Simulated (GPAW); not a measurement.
# Work function of Hf2NO2 MXene monolayer at several levels, part 2 of 3

Wanted: work functions and dipole of Hf2NO2 MXene monolayer, with the cost of each level.

GPAW 26.7.0; GPAW, PAW setups; layer in a repeated cell with vacuum, relaxation of atoms and in-plane cell (the session's first sound run).

So far, upper work function (eV): step 3 (plane waves, PBE) 4.66; step 4 (LDA) 5.10.

## 5. Self-consistent run: xc = "RPBE"

Level of this step: GPAW, PAW setups; slab in vacuum (GPAW).

The same geometry under RPBE, to see how far the functional moves the levels against the vacuum.

run.py reads:

```python
import json
import numpy as np
from ase import Atoms
from gpaw import GPAW, PW

slab = Atoms(
    ['O', 'Hf', 'N', 'Hf', 'O'],
    positions=[
        [-0.00000, 1.84684, 7.00000],
        [1.59941, 0.92342, 8.00403],
        [-0.00000, 0.00000, 9.34762],
        [-0.00000, 1.84684, 10.69120],
        [1.59941, 0.92342, 11.69523]],
    cell=[[3.19882, 0.0, 0.0], [-1.59941, 2.77027, 0.0], [0.0, 0.0, 18.6952]],
    pbc=[True, True, False])

slab.calc = GPAW(mode=PW(500), xc='RPBE', kpts={'size': (12, 12, 1), 'gamma': True},
                 occupations={'name': 'fermi-dirac', 'width': 0.05}, nbands='160%',
                 convergence={'density': 1e-05}, maxiter=200,
                 poissonsolver={'dipolelayer': 'xy'},
                 symmetry={'tolerance': 1e-3}, txt='slab.txt')
result = {}
energy = slab.get_potential_energy()
fermi = slab.calc.get_fermi_level()
v = slab.calc.get_electrostatic_potential().mean((0, 1)) - fermi
n = slab.calc.get_pseudo_density().mean((0, 1))
L = slab.cell[2, 2]
z = np.arange(len(v)) * L / len(v)
low, high = slab.positions[:, 2].min(), slab.positions[:, 2].max()
below, above = np.interp([low - 4.8, high + 4.8], z, v)
slopes = [np.interp(x, z, np.gradient(v, z)) for x in (low - 4.8, high + 4.8)]
eps = np.array([[slab.calc.get_eigenvalues(k, s) for k in range(len(slab.calc.get_ibz_k_points()))]
                for s in range(slab.calc.get_number_of_spins())]) - fermi
top, bottom = eps[eps < 0].max(), eps[eps > 0].min()
dipole = slab.get_dipole_moment()[2]
print(f'energy {energy:.4f} eV, Fermi level {fermi:.4f} eV, dipole {dipole:.5f} e A')
print(f'potential 4.8 A off the faces, from the Fermi level: lower {below:.4f} eV, upper {above:.4f} eV')
print(f'slope of the potential there: lower {slopes[0]:.5f}, upper {slopes[1]:.5f} eV/A')
print(f'nearest levels on the mesh: {top:.4f} and {bottom:.4f} eV')
print('magnetic moment', round(slab.get_magnetic_moment(), 3))
result.update(energy=energy, fermi=fermi, dipole=dipole, below=below, above=above, slopes=slopes, edges=[top, bottom],
              z=z.tolist(), v=v.tolist(), n=n.tolist(), positions=slab.positions.tolist(),
              forces=slab.get_forces(apply_constraint=False).tolist(), moments=slab.get_magnetic_moments().tolist())
json.dump(result, open('result.json', 'w'))
```

Run with:

```console
> OMP_NUM_THREADS=1 OPENBLAS_NUM_THREADS=1 python run.py
```

The program printed:

```text
energy -42.9996 eV, Fermi level 1.1909 eV, dipole 0.00033 e A
potential 4.8 A off the faces, from the Fermi level: lower 4.4874 eV, upper 4.4775 eV
slope of the potential there: lower -0.00171, upper 0.00172 eV/A
nearest levels on the mesh: -0.0200 and 0.0245 eV
magnetic moment 0.0
```

Run time: 47 s. Hardware: 1 thread of Intel Xeon Platinum 8375C at 2.90GHz (Ice Lake), shared host; peak memory 0.24 GiB.

This step gave:

- dipole along the normal: 3.27e-4 e·Å
- levels nearest the Fermi level on the mesh: -0.02003, 0.02450 eV from the Fermi level
- upper work function: 4.478 eV
- lower work function: 4.487 eV

Electrostatic potential energy of an electron (without an applied field's), less the Fermi level, planar mean against z:

z (Å), electrostatic potential energy of an electron (without an applied field's), less the Fermi level, planar mean (eV) and a bar from the least value:
```
        0        4.5 ##############################
        1        4.5 ##############################
        2        4.5 ##############################
        3        4.5 ##############################
        4        4.5 ##############################
        5        4.5 ##############################
        6        3.8 #############################
        7      -12.8 ############
        8      -24.4 
        9       -8.3 #################
       10       -9.6 ###############
       11      -19.8 #####
       12       -4.4 #####################
       13        4.2 ##############################
       14        4.5 ##############################
       15        4.5 ##############################
       16        4.5 ##############################
       17        4.5 ##############################
       18        4.5 ##############################
```

The upper face's work function is 4.478 eV, against 4.655 eV in the first plane-wave PBE run at this geometry.

## 6. Self-consistent run: xc = "revPBE"

The same geometry under revPBE, to see how far the functional moves the levels against the vacuum.

Changes to run.py since step 5:

```diff
@@ -16,3 +16,3 @@
 
-slab.calc = GPAW(mode=PW(500), xc='RPBE', kpts={'size': (12, 12, 1), 'gamma': True},
+slab.calc = GPAW(mode=PW(500), xc='revPBE', kpts={'size': (12, 12, 1), 'gamma': True},
                  occupations={'name': 'fermi-dirac', 'width': 0.05}, nbands='160%',
```

The program printed:

```text
energy -43.3178 eV, Fermi level 1.1646 eV, dipole 0.00033 e A
potential 4.8 A off the faces, from the Fermi level: lower 4.5051 eV, upper 4.4952 eV
slope of the potential there: lower -0.00172, upper 0.00172 eV/A
nearest levels on the mesh: -0.0197 and 0.0247 eV
magnetic moment 0.0
```

The job ended after 46 s (1 thread; peak memory 0.24 GiB).

This step gave:

```yaml
dipole_along_the_normal: 3.28e-4 e·Å
levels_nearest_the_fermi_level_on_the_mesh: -0.01965, 0.02468 eV from the Fermi level
upper_work_function: 4.495 eV
lower_work_function: 4.505 eV
```

The upper face's work function is 4.495 eV, against 4.655 eV in the first plane-wave PBE run at this geometry.

## 7. OptPBE vdW: xc = "optPBE-vdW"

The same geometry under optPBE-vdW, to see how far the functional moves the levels against the vacuum (the van der Waals functionals take revPBE setups).

Changes to run.py since step 6:

```diff
@@ -16,3 +16,3 @@
 
-slab.calc = GPAW(mode=PW(500), xc='revPBE', kpts={'size': (12, 12, 1), 'gamma': True},
+slab.calc = GPAW(mode=PW(500), xc='optPBE-vdW', kpts={'size': (12, 12, 1), 'gamma': True},
                  occupations={'name': 'fermi-dirac', 'width': 0.05}, nbands='160%',
```

The program printed:

```text
energy -85.7752 eV, Fermi level 0.8674 eV, dipole 0.00033 e A
potential 4.8 A off the faces, from the Fermi level: lower 4.8905 eV, upper 4.8806 eV
slope of the potential there: lower -0.00177, upper 0.00177 eV/A
nearest levels on the mesh: -0.0221 and 0.0213 eV
magnetic moment 0.0
```

The job ended after 61 s (1 thread; peak memory 0.4 GiB).

This step gave:

- dipole along the normal: 3.27e-4 e·Å
- levels nearest the Fermi level on the mesh: -0.02215, 0.02131 eV from the Fermi level
- upper work function: 4.881 eV
- lower work function: 4.891 eV

The upper face's work function is 4.881 eV, against 4.655 eV in the first plane-wave PBE run at this geometry.

## 8. Self-consistent run: xc = "vdW-DF2"

The same geometry under vdW-DF2, to see how far the functional moves the levels against the vacuum (the van der Waals functionals take revPBE setups).

Changes to run.py since step 7:

```diff
@@ -16,3 +16,3 @@
 
-slab.calc = GPAW(mode=PW(500), xc='optPBE-vdW', kpts={'size': (12, 12, 1), 'gamma': True},
+slab.calc = GPAW(mode=PW(500), xc='vdW-DF2', kpts={'size': (12, 12, 1), 'gamma': True},
                  occupations={'name': 'fermi-dirac', 'width': 0.05}, nbands='160%',
```

The program printed:

```text
energy -365.6290 eV, Fermi level 0.7970 eV, dipole 0.00033 e A
potential 4.8 A off the faces, from the Fermi level: lower 5.0786 eV, upper 5.0687 eV
slope of the potential there: lower -0.00182, upper 0.00182 eV/A
nearest levels on the mesh: -0.0289 and 0.0149 eV
magnetic moment 0.0
```

The job ended after 58 s (1 thread; peak memory 0.41 GiB).

This step gave:

| Item | Value |
| --- | --- |
| levels nearest the Fermi level on the mesh | -0.02886, 0.01488 eV from the Fermi level |
| upper work function | 5.069 eV |
| lower work function | 5.079 eV |

The upper face's work function is 5.069 eV, against 4.655 eV in the first plane-wave PBE run at this geometry.

## 9. Real-space grid: mode = "fd"

A real-space grid is a second complete basis, so it checks the plane-wave result.

Changes to run.py since step 8:

```diff
@@ -3,3 +3,3 @@
 from ase import Atoms
-from gpaw import GPAW, PW
+from gpaw import GPAW
 
@@ -16,3 +16,3 @@
 
-slab.calc = GPAW(mode=PW(500), xc='vdW-DF2', kpts={'size': (12, 12, 1), 'gamma': True},
+slab.calc = GPAW(mode='fd', h=0.18, xc='PBE', kpts={'size': (12, 12, 1), 'gamma': True},
                  occupations={'name': 'fermi-dirac', 'width': 0.05}, nbands='160%',
```

The program printed:

```text
energy -46.8824 eV, Fermi level -4.6651 eV, dipole 0.00048 e A
potential 4.8 A off the faces, from the Fermi level: lower 4.6701 eV, upper 4.6602 eV
slope of the potential there: lower -0.00001, upper 0.00001 eV/A
nearest levels on the mesh: -0.0235 and 0.0211 eV
magnetic moment 0.0
```

Elapsed: 2.1 min, on 1 thread; peak memory 0.58 GiB.

Numbers from this step:

| Property | Result |
| --- | --- |
| dipole along the normal | 4.76e-4 e·Å |
| levels nearest the Fermi level on the mesh | -0.02348, 0.02108 eV from the Fermi level |
| upper work function | 4.660 eV |
| lower work function | 4.670 eV |

Table of electrostatic potential energy of an electron (without an applied field's), less the Fermi level, planar mean by z:

```
z (Å)  electrostatic potential energy of an electron (without an applied field's), less the Fermi level, planar mean (eV)
  0.0                                                                                                                4.67
  0.5                                                                                                                4.67
  1.0                                                                                                                4.67
  1.5                                                                                                                4.67
  2.0                                                                                                                4.67
  2.5                                                                                                                4.67
  3.0                                                                                                                4.67
  3.5                                                                                                                4.67
  4.0                                                                                                                4.67
  4.5                                                                                                                4.67
  5.0                                                                                                                4.65
  5.5                                                                                                                4.55
  6.0                                                                                                                3.96
  6.5                                                                                                               0.235
  7.0                                                                                                               -12.7
  7.5                                                                                                               -15.0
  8.0                                                                                                               -24.3
  8.5                                                                                                               -13.9
  9.0                                                                                                               -8.10
  9.5                                                                                                               -11.3
 10.0                                                                                                               -9.42
 10.5                                                                                                               -22.1
 11.0                                                                                                               -19.6
 11.5                                                                                                               -13.1
 12.0                                                                                                               -4.22
 12.5                                                                                                                3.23
 13.0                                                                                                                4.42
 13.5                                                                                                                4.62
 14.0                                                                                                                4.65
 14.5                                                                                                                4.66
 15.0                                                                                                                4.66
 15.5                                                                                                                4.66
 16.0                                                                                                                4.66
 16.5                                                                                                                4.66
 17.0                                                                                                                4.66
 17.5                                                                                                                4.66
 18.0                                                                                                                4.66
 18.5                                                                                                                4.66
```

The upper face's work function is 4.660 eV, against 4.655 eV in the first plane-wave PBE run at this geometry.

## 10. Atomic orbitals: mode = "lcao"

Atom-centred orbitals end a few angstrom from the surface, which tests how much the density's tail matters.

Changes to run.py since step 9:

```diff
@@ -16,4 +16,4 @@
 
-slab.calc = GPAW(mode='fd', h=0.18, xc='PBE', kpts={'size': (12, 12, 1), 'gamma': True},
-                 occupations={'name': 'fermi-dirac', 'width': 0.05}, nbands='160%',
+slab.calc = GPAW(mode='lcao', basis='dzp', h=0.18, xc='PBE', kpts={'size': (12, 12, 1), 'gamma': True},
+                 occupations={'name': 'fermi-dirac', 'width': 0.05}, nbands='120%',
                  convergence={'density': 1e-05}, maxiter=200,
```

The program printed:

```text
energy -44.0959 eV, Fermi level -4.9103 eV, dipole 0.00048 e A
potential 4.8 A off the faces, from the Fermi level: lower 4.9152 eV, upper 4.9053 eV
slope of the potential there: lower -0.00001, upper 0.00001 eV/A
nearest levels on the mesh: -0.0032 and 0.0200 eV
magnetic moment 0.0
```

It took 5.6 min on 1 thread; peak memory 0.31 GiB.

This step gave:

```yaml
dipole_along_the_normal: 4.77e-4 e·Å
levels_nearest_the_fermi_level_on_the_mesh: -0.003210, 0.02002 eV from the Fermi level
upper_work_function: 4.905 eV
lower_work_function: 4.915 eV
```

(Continued in part 3 of 3.)

[Logs are printed without paths, hosts, clocks, repeated set-up lines and the standing remarks that a program may print on its own settings, such as how far it seeks lower states.]

[Hosts, paths, dates, database ids (printed as entryN), source tags and the programs' standing remarks are cut or masked in the printed files.]
